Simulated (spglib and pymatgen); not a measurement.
Space group R-3m, hexagonal axes (No. 166); a = b = 5.4060 Å, c = 13.9304 Å, α = β = 90.00°, γ = 120.00°

```csv
atom,site,symmetry,x,y,z
Nb,3a,-3m,0.0000,0.0000,0.0000
Zn,9d,.2/m,0.5000,0.5000,0.5000
Ga,9e,.2/m,0.0000,0.5000,0.0000
```

### Question
What layers does a cut along (001) meet, and what is the surface unit cell?

### Answer
Surface mesh 5.406 Å × 5.406 Å, angle 120.0°, area 25.31 Å². The stacking repeats (up to a lateral shift) every 4.643 Å. Layers (atoms within 0.1 Å grouped), per mesh:

```csv
layer,height (Å),atoms,gap to next (Å)
1,0.00,Ga3 Nb,2.32
2,2.32,Zn3,2.32
```

The structure is the DFT-relaxed one (GGA, GGA+U or r2SCAN) of Materials Project entry mp-1220689. (spglib and pymatgen; tolerance 0.01 Å.)
